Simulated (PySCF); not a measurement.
Gas-phase reaction: Ti(OH)4 + 4 Cl = TiCl4.H2O + 3 O + H2

Method: PySCF energies plus ideal-gas RRHO corrections (1 bar). † marks an energy on the PBE0/def2-TZVP geometry and frequencies; other levels use their own. Open shells (unrestricted): Cl (multiplicity 2, electronic degeneracy 6), O (multiplicity 3, electronic degeneracy 9); the rest are closed-shell singlets. Spin-orbit splitting is ignored; it lowers the true energy and changes the entropy of Cl, O. B3LYP is the form with VWN-RPA correlation. Adducts (TiCl4.H2O) have no counterpoise correction, and HF, PBE, BLYP, B3LYP and PBE0 lack dispersion. Ti(OH)4, TiCl4.H2O: computed as isolated molecules; such fragments, hydroxides, amides, oligomers or adducts are transient or little studied in the gas. The harmonic model lacks anharmonicity and excited electronic states, which grow with temperature; levels with a mode under 35 cm⁻¹ are left out. Soft modes under 120 cm⁻¹ make the harmonic entropy rough for TiCl4.H2O.

```
level               ΔE electronic, kJ  ΔH°(298 K), kJ  ΔS°(298 K), J/K  ΔG°(1200 K), kJ
------------------  -----------------  --------------  ---------------  ---------------
B3LYP/def2-TZVP†                  545             523                2              517
BLYP/def2-TZVP†                   588             565                2              559
HF/def2-TZVP†                     210             187                2              182
PBE/def2-TZVP†                    564             541                2              536
PBE0/def2-QZVP†                   508             485                2              480
PBE0/def2-SVP†                    499             476                2              470
PBE0/def2-TZVP                    497             474                2              469
r2SCAN/def2-TZVP†                 490             467                2              462
ωB97X-V/def2-TZVP†                526             503                2              498
```
ΔH° is lowest at HF/def2-TZVP† and highest at BLYP/def2-TZVP†. No reference value is set beside these.
